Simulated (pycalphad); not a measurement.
Computed with pycalphad from the COST 507 light-alloy database (1999), at 1 atm. These are 1990s assessments: newer ones move some temperatures and phases. Phase fractions are per mole of atoms. Kinetics are ignored, which matters at the lower temperatures.

Question: Give the equilibrium state of Ti-1.22Ta (at.%) at 550 K.

Answer: 
```
T = 550.00 K, P = 101325 Pa, N = 1 mol of atoms
G = -19246 J/mol, H = 6977 J/mol, S = 47.68 J/(mol K)  (SER reference)
chemical potentials (J/mol): Ti -19171, Ta -25319
phase             fraction      x(Ti)      x(Ta)
HCP_A3              0.9955     0.9919     0.0081
BCC_A2              0.0045     0.0766     0.9234
```

BCC_A2 is bcc; HCP_A3 is hcp.
